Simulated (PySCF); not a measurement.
Gas-phase reaction: ZnH2 + 2 NH2 = Zn + 2 NH3

Computed with PySCF and rigid-rotor harmonic-oscillator thermochemistry at 1 bar. † marks an energy on the PBE0/def2-TZVP geometry and frequencies; other levels use their own. MP2 and CCSD(T) freeze the core. Open shells (unrestricted): NH2 (multiplicity 2); the rest are closed-shell singlets. Zn: all electrons, no relativistic terms. ZnH2: computed as isolated molecules; such fragments, hydroxides, amides, oligomers or adducts are transient or little studied in the gas. MP2 isn't extrapolated to the basis-set limit; its ΔH°(298 K) is -460.5 kJ in def2-SVP and -489.6 kJ in def2-TZVPP. CCSD(T) isn't extrapolated to the basis-set limit; its ΔH°(298 K) is -447.4 kJ in def2-SVP and -463.0 kJ in def2-TZVPP. The harmonic model lacks anharmonicity and excited electronic states, which grow with temperature; levels with a mode under 35 cm⁻¹ are left out.

| level | ΔE electronic, kJ | ΔH°(298 K), kJ | ΔS°(298 K), J/K | ΔG°(1000 K), kJ |
|---|---|---|---|---|
| BLYP/def2-TZVP† | -519 | -472 | -44 | -421 |
| CCSD(T)/def2-SVP† | -495 | -447 | -44 | -397 |
| CCSD(T)/def2-TZVPP† | -510 | -463 | -44 | -412 |
| M06-2X/def2-TZVP† | -542 | -495 | -44 | -444 |
| MP2/def2-TZVPP† | -537 | -490 | -44 | -439 |
| PBE/def2-SVP | -507 | -461 | -45 | -410 |
| ωB97M-V/def2-TZVP† | -515 | -467 | -44 | -417 |
ΔH° is lowest at M06-2X/def2-TZVP† and highest at CCSD(T)/def2-SVP†. No reference value is set beside these.
